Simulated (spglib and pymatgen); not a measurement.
The cell below is in an arbitrary setting: basis, origin, orientation and order of atoms are not standard.

```
Nd3Tl5
1.0
    5.14090     4.17970     0.00000
  -10.28180     0.00000     0.00000
    5.14090     4.17970    10.62745
Nd Tl
6 10
Direct
  0.42765   0.84965   0.38013
  0.43613   0.10389   0.88013
  0.43189   0.27374   0.63013
  0.93189   0.27374   0.13013
  0.93189   0.67980   0.13013
  0.43189   0.67980   0.63013
  0.09817   0.96858   0.38013
  0.66433   0.46799   0.38013
  0.76561   0.55230   0.88013
  0.76561   0.98496   0.88013
  0.86208   0.16984   0.58608
  0.58980   0.78370   0.08608
  0.09817   0.40124   0.38013
  0.27398   0.16984   0.17418
  0.19945   0.48555   0.88013
  0.00170   0.78370   0.67418
```

Task: Reduce this cell to its standard setting and name the space group.

Result: Orthorhombic, point group mmm, Pearson symbol oS32; the primitive cell holds 16 atoms. Sites, in one of the equivalent choices of origin:

Space group Cmcm (No. 63); a = 10.2818 Å, b = 8.3594 Å, c = 10.6274 Å, α = β = γ = 90.00°

| atom | site | symmetry | x | y | z |
|---|---|---|---|---|---|
| Nd | 4c | m2m | 0.0000 | 0.6271 | 0.2500 |
| Nd | 8e | 2.. | 0.2030 | 0.0000 | 0.0000 |
| Tl | 4c | m2m | 0.0000 | 0.0088 | 0.2500 |
| Tl | 8f | m.. | 0.0000 | 0.3069 | 0.0440 |
| Tl | 8g | ..m | 0.2163 | 0.2919 | 0.2500 |

Structure: Materials Project mp-1189917, relaxed with DFT. Analysis: spglib and pymatgen, 0.01 Å.
